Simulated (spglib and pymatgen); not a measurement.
Film: Rb2H4Pd, P4₂/mnm (No. 136), a = b = 5.8662 Å, c = 8.5709 Å, α = β = γ = 90.00°.

Substrate: Al2O3, R-3c, hexagonal axes (No. 167), a = b = 4.8050 Å, c = 13.1162 Å, α = β = 90.00°, γ = 120.00°; face (001).

Problem. How well do low-index faces of Rb2H4Pd match Al2O3 (001)? Give a small common cell within about 3 % in length and 1 % in angle.

Solution. This is not unique; one that fits is lattice matching after Zur and McGill, cells up to 250 Å², about 3 % in length and 1 % in angle, strain as put on the film; geometry alone, chemistry at the interface ignored.

```json
[
 {"film face": "(001)", "film meshes": "none", "substrate meshes": "–", "area (Å²)": "–", "side 1 (Å)": "–", "side 2 (Å)": "–", "angle (°)": "–", "strain 1 (%)": "–", "strain 2 (%)": "–"},
 {"film face": "(100)", "film meshes": "4", "substrate meshes": "10", "area (Å²)": "200.0", "side 1 (Å)": "8.32", "side 2 (Å)": "24.03", "angle (°)": "90.0", "strain 1 (%)": "-2.9", "strain 2 (%)": "+2.4"},
 {"film face": "(110)", "film meshes": "none", "substrate meshes": "–", "area (Å²)": "–", "side 1 (Å)": "–", "side 2 (Å)": "–", "angle (°)": "–", "strain 1 (%)": "–", "strain 2 (%)": "–"},
 {"film face": "(101)", "film meshes": "none", "substrate meshes": "–", "area (Å²)": "–", "side 1 (Å)": "–", "side 2 (Å)": "–", "angle (°)": "–", "strain 1 (%)": "–", "strain 2 (%)": "–"}
]
```

Al2O3: Structure: Materials Project mp-1143, relaxed with DFT.

Coordinates from mp-644494 of the Materials Project (computed, not measured). By spglib and pymatgen, symprec 0.01 Å.
